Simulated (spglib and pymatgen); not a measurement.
Given:

```xyz
22
Lattice="3.4070 -5.3241 0.0000 3.4070 5.3241 0.0000 -0.1133 0.0000 7.6243" Properties=species:S:1:pos:R:3 pbc="T T T"
Nd     4.9741     1.8508     1.3310
Nd     1.7266    -1.8508     6.2933
Nd     1.7832     1.8508     2.4812
Nd     4.9175    -1.8508     5.1431
Re     3.3787    -0.8928     1.9061
Re     3.3220     0.8928     5.7182
Re     0.6592    -0.9871     3.1468
Re     6.0414     0.9871     4.4774
Re     6.0981    -0.9871     0.6653
Re     0.6026     0.9871     6.9590
B      5.4296    -0.4850     2.8070
B      1.2710     0.4850     4.8172
B      1.3277    -0.4850     1.0051
B      5.3730     0.4850     6.6192
B      4.2727    -2.2748     0.1500
B      2.4280     2.2748     7.4742
B      2.4846    -2.2748     3.6621
B      4.2161     2.2748     3.9622
B      4.0111    -0.4858     7.3648
B      2.6896     0.4858     0.2595
B      2.6329    -0.4858     4.0716
B      4.0677     0.4858     3.5527
```

Task: What is the symmetry of this crystal? Give space group, standard cell and sites.

Result: Monoclinic, point group 2/m, Pearson symbol mS44; the primitive cell holds 22 atoms. Sites, in one of the equivalent choices of origin:

Space group C2/c (No. 15); a = 6.8140 Å, b = 10.6483 Å, c = 7.6251 Å, α = γ = 90.00°, β = 90.85°

```csv
atom,site,symmetry,x,y,z
Nd,8f,1,0.2671,0.1738,0.3254
Re,4e,2,0.0000,0.4162,0.2500
Re,8f,1,0.3964,0.4073,0.0873
B,8f,1,0.1970,0.0455,0.6318
B,8f,1,0.1274,0.2864,0.0197
B,8f,1,0.3953,0.0456,0.0340
```

Coordinates from mp-1190986 of the Materials Project (computed, not measured). (spglib and pymatgen; tolerance 0.01 Å.)
